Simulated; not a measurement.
Unnamed-code run on MgH2 (P1, 6 atoms in the cell): self-consistent single point.

Method of the run: PBE0, PAW files made with PBE (plane waves; the unnamed code).

```yaml
crystal:
  lattice:
    - [4.47669, 0.00000, 0.00000]
    - [0.00000, 4.47669, 0.00000]
    - [0.00000, 0.00000, 2.99254]
  atoms:
    - { symbol: Mg, position: [0.50411, 0.48857, 0.47745] }
    - { symbol: Mg, position: [0.01174, 0.01331, 0.00468] }
    - { symbol: H, position: [0.68590, 0.68240, 0.99716] }
    - { symbol: H, position: [0.29545, 0.31195, 0.01385] }
    - { symbol: H, position: [0.80524, 0.20249, 0.49458] }
    - { symbol: H, position: [0.19756, 0.80128, 0.51228] }
```

Reference input (self-consistent single point, DFT, PBE0, plane waves, PAW files made with PBE): basis.ecutwfc = 420 eV; kpoints.mp_grid.grid = 4 4 6; hamiltonian.xc = pbe0; hamiltonian.pseudopotentials = {kind: paw} (the program's default PAW files); scf.occupations.method = fixed. This run's input differs from it in these lines:

```diff
@@ -21,2 +21,3 @@
   occupations: { method: fixed }
+  exx: { singularity: regularized }
 output:
```

Output, abridged:

```
   [... inner SCF lines left out ...]
SCF 1 stopped early in 4 iterations: F = -3912.094325 eV  dr2 = 2.21e-4
Functional: x = 0.75 pbe(κ = 0.804, μ = 0.2195149727645171) + 0.25 exact, c = pbe(β = 0.06672455060314922)
Exchange kernel: α = 0.2500, full range, Gygi–Baldereschi correction, v(0) = 13124.1874 eV·Å³, q-mesh 4×4×6, nearest image of the exchange supercell L = 17.91 …
SCF 2 stopped early in 6 iterations: F = -3913.355084 eV  dr2 = 7.81e-7
hybrid outer 1: dexx = +5.425e-3 eV, tail = 6.11e-5 eV
Exchange kernel: α = 0.2500, full range, Gygi–Baldereschi correction, v(0) = 13124.1874 eV·Å³, q-mesh 4×4×6, nearest image of the exchange supercell L = 17.91 …
SCF 3 converged in 4 iterations: F = -3913.354997 eV  dr2 = 1.27e-9
hybrid outer 2: dexx = +4.473e-7 eV, tail = 3.12e-8 eV, Δε = 2.02e-3 eV (about 9.95e-5 eV left of the loop's levels), ΔF = 5.63e-4 eV/Å (tail 3.74e-4)
hybrid SCF converged: 2 outer / 10 inner (+4 warm-up), last move |dexx| = 4.47e-7 eV, tail = 3.12e-8 eV
Stability not checked (fock_operator)
Free energy (F): -3913.354997 eV
Frozen-core exchange: fock
Internal energy: -3913.354997 eV  (E = F + TS)
E sigma→0 (E₀):  -3913.354997 eV
Fermi energy:    0.781952 eV
--- Forces (eV/Å), atoms counted from 1 ---
  atom   1  Mg    -0.12315981     0.39209696     0.50619276
  atom   2  Mg    -0.33126819    -0.53960668    -0.02885875
  atom   3  H      0.31237274     0.33455401    -0.16384155
  atom   4  H      0.07337214    -0.05032840    -0.31808084
  atom   5  H      0.12969037    -0.24153197     0.09864678
  atom   6  H     -0.06099026     0.10483433    -0.09404915
--- Stress (GPa, compression-positive) ---
        1.038770       0.276425       0.022047
        0.276426       0.828410       0.186621
        0.022049       0.186619       0.772558
  P = ⅓ Tr σ = 0.8799 GPa (8.799 kbar)
  The stress holds the Pulay correction. Without it, at fixed plane waves, as pw.x and ABINIT print it: P = 0.7906 GPa
```

The run converged, with 14 iterations in all over 3 SCF loops. Against the reference run the pressure hardly changes (0.90 to 0.88 GPa), the largest force stays at 0.652 eV/Å and the gap on the mesh goes from 5.649 to 5.662 eV.

The starting cell comes from a database of computed structures (which also holds hypothetical and non-ambient phases and stackings), without a prior relaxation at this level. Its atoms were displaced at random from the sites of space group no. 136. The unnamed code's pressure includes its estimate of the finite-basis (Pulay) stress.

Cost on one core of a shared machine: roughly 2 min.

Keys are those of the unnamed code.
